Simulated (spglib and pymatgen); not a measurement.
**Li in P6/mmm**

Space group P6/mmm (No. 191); a = 4.949 Å, b = 4.949 Å, c = 2.889 Å, α = 90.00°, β = 90.00°, γ = 120.00°

```json
[
 {"atom": "Li", "site": "1a", "symmetry": "6/mmm", "x": "0.0000", "y": "0.0000", "z": "0.0000"},
 {"atom": "Li", "site": "2d", "symmetry": "-6m2", "x": "0.3333", "y": "0.6667", "z": "0.5000"}
]
```

The cell is strained by -3 % along [110]; perpendicular directions and fractional coordinates are kept.

### Question
What space group results, and how do the sites split?

### Answer
Orthorhombic, point group mmm (order 8, from 24), Pearson symbol oS6. (No energy is implied.) Sites in one of the equivalent settings:

Space group Cmmm (No. 65); a = 4.8004 Å, b = 8.5717 Å, c = 2.8888 Å, α = β = γ = 90.00°

| atom | site | symmetry | x | y | z |
|---|---|---|---|---|---|
| Li | 2a | mmm | 0.0000 | 0.0000 | 0.0000 |
| Li | 4j | m2m | 0.5000 | 0.1667 | 0.5000 |

Structure: Materials Project mp-1063005, relaxed with DFT. (spglib and pymatgen; tolerance 0.01 Å.)
